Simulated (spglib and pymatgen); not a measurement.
# La2MoO6 in I4₁/acd

Space group I4₁/acd, origin choice 1 (No. 142); a = 5.8339 Å, b = 5.8339 Å, c = 32.3934 Å, α = 90.00°, β = 90.00°, γ = 90.00°

| atom | site | symmetry | x | y | z |
|---|---|---|---|---|---|
| La | 16d | 2.. | 0.0000 | 0.0000 | 0.1631 |
| Mo | 8a | -4.. | 0.0000 | 0.0000 | 0.0000 |
| O | 16e | .2. | 0.2500 | 0.2563 | 0.1250 |
| O | 32g | 1 | 0.1700 | 0.1681 | 0.0357 |

Question: How many optical modes are there at Γ, of which symmetry, and which show in IR and Raman spectra?

Answer: Point group 4/mmm, 36 atoms in the primitive cell, 108 modes. Γ = 5A1g + 6A2g + 6B1g + 7B2g + 15Eg + 6A1u + 7A2u + 5B1u + 6B2u + 15Eu. Acoustic: A2u + Eu. IR active: 6A2u + 14Eu. Raman active: 5A1g + 6B1g + 7B2g + 15Eg. Silent: 6A2g + 6A1u + 5B1u + 6B2u. (Labels as in phonopy's character tables, standard setting.)

Structure: Materials Project mp-19300, relaxed with DFT. Worked out with spglib and pymatgen to 0.01 Å.
